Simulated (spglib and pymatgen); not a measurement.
Space group P2₁/m (No. 11); a = 6.787 Å, b = 11.671 Å, c = 10.176 Å, α = 90.00°, β = 103.80°, γ = 90.00°

| atom | site | symmetry | x | y | z |
|---|---|---|---|---|---|
| Ta | 2e | m | 0.6448 | 0.2500 | 0.1425 |
| Te | 2e | m | 0.2389 | 0.7500 | 0.4621 |
| Br | 4f | 1 | 0.5429 | 0.0987 | 0.3061 |
| Br | 2e | m | 0.2968 | 0.2500 | 0.0058 |
| Br | 2e | m | 0.4745 | 0.2500 | 0.6568 |
| Br | 2e | m | 0.0024 | 0.7500 | 0.6807 |
| Br | 4f | 1 | 0.7627 | 0.0946 | 0.0200 |
| Br | 4f | 1 | 0.0392 | 0.5883 | 0.3285 |

Task: Generate every atomic position in the conventional cell.

Result: 22 atoms, in fractional coordinates:

```tsv
atom	x	y	z
Ta	0.3552	0.7500	0.8575
Ta	0.6448	0.2500	0.1425
Te	0.2389	0.7500	0.4621
Te	0.7611	0.2500	0.5379
Br	0.4571	0.5987	0.6939
Br	0.4571	0.9013	0.6939
Br	0.5429	0.0987	0.3061
Br	0.5429	0.4013	0.3061
Br	0.2968	0.2500	0.0058
Br	0.7032	0.7500	0.9942
Br	0.4745	0.2500	0.6568
Br	0.5255	0.7500	0.3432
Br	0.0024	0.7500	0.6807
Br	0.9976	0.2500	0.3193
Br	0.2373	0.5946	0.9800
Br	0.2373	0.9054	0.9800
Br	0.7627	0.0946	0.0200
Br	0.7627	0.4054	0.0200
Br	0.0392	0.5883	0.3285
Br	0.0392	0.9117	0.3285
Br	0.9608	0.0883	0.6715
Br	0.9608	0.4117	0.6715
```

Structure: Materials Project mp-29716, relaxed with DFT. Worked out with spglib and pymatgen to 0.01 Å.
